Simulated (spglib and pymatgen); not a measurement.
A powder of BaTl$_{3}$Au is tetragonal.

Simulated powder pattern, Mo Kα, λ = 0.71073 Å (kinematic, ideal powder, no thermal factors, no anomalous dispersion; the 18 strongest lines at most, above 1 %, up to 2θ = 45°):

```tsv
2θ (°)	I/Imax (%)
6.51	15
8.69	21
12.68	35
13.13	100
16.14	73
17.35	57
18.23	31
20.58	20
22.90	29
24.44	28
26.26	12
26.49	31
28.88	29
30.98	24
35.02	11
35.12	16
36.59	14
42.26	12
```

Task: Assign Miller indices and find the cell.

Result: Centring I, a = b = 5.0625 Å, c = 12.5129 Å, α = β = γ = 90.00°. Lines: 6.51° (002), 8.69° (101), 12.68° (103), 13.13° (112), 16.14° (200), 17.35° (114), 18.23° (105), 20.58° (213), 22.90° (220), 24.44° (215), 26.26° (008)+(303), 26.49° (312), 28.88° (314), 30.98° (208)+(323), 35.02° (1 1 10), 35.12° (228)+(413), 36.59° (420), 42.26° (3 1 10). The structure behind the pattern has space group I4mm (No. 107); the lines alone need not fix it.

The structure is the DFT-relaxed one (GGA, GGA+U or r2SCAN) of Materials Project entry mp-1227345. (spglib and pymatgen; tolerance 0.01 Å.)
